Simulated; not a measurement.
Someone proposes this structure and relaxes it. [Ge2H5]+ (intended: bonds 1 Ge–Ge, 5 Ge–H), torsions set: H3-Ge1-Ge2-H5 = 60 deg.

```xyz
7

Ge     1.2848    -0.1527     0.0191
Ge    -1.1851     0.1172    -0.0091
H      2.3468     0.9801    -0.0109
H      2.1711    -1.4223     0.0521
H     -1.4495     0.8386    -1.3008
H     -1.6893    -1.2964     0.0329
H     -1.4787     0.9355     1.2167
```
Charge +1, spin multiplicity 1.

Where does a relaxation with PBE/def2-TZVP, restricted take it?

After 6 energy evaluations the energy has fallen by 1.87 kcal/mol and the intended bonds are there. The end point (Cs): probably a shallow saddle point (50i cm⁻¹; another run reaches a lower structure with the same bonds). The set torsions now read 59°. The lowest imaginary mode moves mainly H4, H3, H5, H7. The symmetry of the start probably held the run here.
Followed downhill from there, the structure relaxes by a further 0.03 kcal/mol and now the bonds are those of the previous point (now against before: another conformation, H–Ge–Ge–H torsions 29/30/88/154° against 1/58/59/121/122/179°). The end point (Cs): minimum. The set torsions now read 88°.

Final geometry:
Bonds (Å): Ge1–Ge2 2.469, Ge1–H3 1.549, Ge1–H4 1.549, Ge2–H5 1.544, Ge2–H6 1.534, Ge2–H7 1.534; angles (°): Ge2–Ge1–H3 124.5, Ge2–Ge1–H4 124.5, H3–Ge1–H4 110.9, Ge1–Ge2–H5 98.5, Ge1–Ge2–H6 104.8, Ge1–Ge2–H7 104.9, H5–Ge2–H6 114.2, H5–Ge2–H7 114.2, H6–Ge2–H7 117.4.

Bonds are judged by distance (1.2 times the sum of covalent radii, 1.32 for bridging hydrogen, 1.5 where pieces are held stiffly; atoms across a flat four-ring of two O, N, S or halogen bridges, and doubly bridged s-block atoms, are not joined).
